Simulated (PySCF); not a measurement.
Gas-phase reaction: 3 CH₃CHF₂ ⇌ C₂F₄ + 3 H₂ + 2 CH₂CHF

Method: PySCF energies plus ideal-gas RRHO corrections (1 bar). † marks an energy on the PBE0/def2-TZVP geometry and frequencies; other levels use their own. MP2 freezes the core. 6-31G* has spherical d functions here. All species are closed-shell singlets. MP2 isn't extrapolated to the basis-set limit; its ΔH°(298 K) is 592.6 kJ in def2-SVP and 576.2 kJ in def2-TZVPP. The harmonic model lacks anharmonicity and excited electronic states, which grow with temperature; levels with a mode under 35 cm⁻¹ are left out. Internal rotation in CH₃CHF₂ is treated as a harmonic vibration of one conformer, which makes the entropy rough.

ΔH° and ΔS° at 298 K: BLYP/def2-TZVP† 455 kJ, 351 J/K; HF/6-31G* 621 kJ, 351 J/K; M06-2X/def2-TZVP† 552 kJ, 351 J/K; MP2/def2-TZVPP† 576 kJ, 351 J/K; PBE0/def2-SVP† 603 kJ, 351 J/K; PBE0/def2-TZVP 575 kJ, 351 J/K.

Question: With the heat capacities included, give log10 K (1 bar) at 800, 1200, 1400, 1600, 1800 K from BLYP/def2-TZVP†, HF/6-31G*, M06-2X/def2-TZVP†, MP2/def2-TZVPP†, PBE0/def2-SVP†, PBE0/def2-TZVP.

Answer: 
```
T (K)  BLYP/def2-TZVP†  HF/6-31G*  M06-2X/def2-TZVP†  MP2/def2-TZVPP†  PBE0/def2-SVP†  PBE0/def2-TZVP
-----  ---------------  ---------  -----------------  ---------------  --------------  --------------
800              -10.4      -21.2              -16.8            -18.4           -20.1           -18.2
1200              -0.1       -7.2               -4.4             -5.4            -6.6            -5.3
1400               2.8       -3.2               -0.8             -1.7            -2.7            -1.7
1600               5.0       -0.2                1.8              1.0             0.2             1.1
1800               6.7        2.1                3.8              3.1             2.4             3.2
```
